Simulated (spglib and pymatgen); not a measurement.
```
CELL_PARAMETERS angstrom
      9.76000    -2.68845     0.00000
      9.76000     2.68845     0.00000
      0.00000     0.00000     5.55600
ATOMIC_POSITIONS crystal
  Ca 0.44465 0.93217 0.69393
  Ca 0.55535 0.06783 0.19393
  Ca 0.06783 0.55535 0.69393
  Ca 0.93217 0.44465 0.19393
  Ca 0.73389 0.26611 0.30876
  Ca 0.26611 0.73389 0.80876
  Ru 0.34615 0.85127 0.24938
  Ru 0.65385 0.14873 0.74938
  Ru 0.14873 0.65385 0.24938
  Ru 0.85127 0.34615 0.74938
  O  0.93296 0.83380 0.95492
  O  0.06704 0.16620 0.45492
  O  0.16620 0.06704 0.95492
  O  0.83380 0.93296 0.45492
  O  0.47131 0.36735 0.04866
  O  0.52869 0.63265 0.54866
  O  0.63265 0.52869 0.04866
  O  0.36735 0.47131 0.54866
  O  0.83699 0.16301 0.72943
  O  0.16301 0.83699 0.22943
  O  0.87924 0.51788 0.76997
  O  0.12076 0.48212 0.26997
  O  0.48212 0.12076 0.76997
  O  0.51788 0.87924 0.26997
```

Task: Give the reciprocal lattice vectors (with 2π) and the volume of the Brillouin zone.

Result: rows in 1/Å:
```
 0.3219  -1.1685   0.0000
 0.3219   1.1685   0.0000
 0.0000   0.0000   1.1309
```

Zone volume 0.8507 Å⁻³.

Task: How many irreducible k-points remain of a Γ-centred 5×5×4 mesh, with time reversal?

Result: 27 of 100.

Coordinates from mp-3258 of the Materials Project (computed, not measured). (spglib and pymatgen; tolerance 0.01 Å.)
